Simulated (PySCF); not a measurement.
Gas-phase reaction: 2 AgF + 2 Cl ⇌ 2 AgCl + F₂

Method: PySCF energies (xtb for GFN2) plus ideal-gas RRHO corrections (1 bar). † marks an energy on the PBE0/def2-TZVP geometry and frequencies; other levels use their own. MP2 freezes the core. Open shells (unrestricted): Cl (multiplicity 2); the rest are closed-shell singlets. GFN2 has no spin-polarisation term. Spin-orbit splitting is ignored; it lowers the true energy and changes the entropy of Cl. B3LYP is the form with VWN-RPA correlation. Ag: scalar-relativistic def2 core potential, no spin-orbit coupling. MP2 isn't extrapolated to the basis-set limit.

```csv
level,"ΔH°(298 K), kJ"
B3LYP/def2-TZVP†,?
GFN2-xTB,-68
MP2/def2-TZVPP†,-109
PBE0/def2-SVP†,-140
LDA/def2-TZVP†,?
ωB97M-V/def2-TZVP†,?
```

Question: Some entries are withheld; supply them.

Answer: 
- B3LYP/def2-TZVP†, ΔH°(298 K), kJ: -94
- LDA/def2-TZVP†, ΔH°(298 K), kJ: -221
- ωB97M-V/def2-TZVP†, ΔH°(298 K), kJ: -124
